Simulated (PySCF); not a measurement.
Gas-phase reaction: 3 N₂O + O₃ ⇌ 6 NO

Energies from PySCF, thermal terms from the rigid-rotor harmonic-oscillator model, ideal gas at 1 bar. Table values come from the NASA 1993 polynomials. After a fit of one offset per element over all species, the range-separated, M06-2X, PBE0/def2-QZVP and CCSD(T)/def2-TZVPP enthalpies, where run, lie to one side of the table for O₃ (+19 kJ/mol): a fault of the table's entry, another state or a shared error of the levels is possible; this was not checked at source. † marks an energy on the PBE0/def2-TZVP geometry and frequencies. CCSD(T) freezes the core. Open shells (unrestricted): NO (multiplicity 2, electronic degeneracy 4); the rest are closed-shell singlets. Spin-orbit splitting is ignored; it lowers the true energy and changes the entropy of NO. CCSD(T) isn't extrapolated to the basis-set limit; its ΔH°(298 K) is 45.9 kJ in def2-SVP and 107.8 kJ in def2-TZVPP. The harmonic model lacks anharmonicity and excited electronic states, which grow with temperature; levels with a mode under 35 cm⁻¹ are left out. Strong static correlation: O₃. Warning, large T1 diagnostic: O₃ (CCSD(T)/def2-SVP†, CCSD(T)/def2-TZVPP†).

log10 K (1 bar standard state):

```tsv
T (K)	table	CCSD(T)/def2-SVP†	CCSD(T)/def2-TZVPP†	HF/def2-TZVP†
600	5.2	15.5	10.1	63.2
1000	10.8	17.1	13.9	45.7
1200	12.1	17.5	14.8	41.3
2000	14.7	18.1	16.5	32.4
2500	15.3	18.2	16.9	29.6
```
Ten kJ in ΔG° is worth 0.87 decades in K at 600 K and 0.21 at 2500 K.
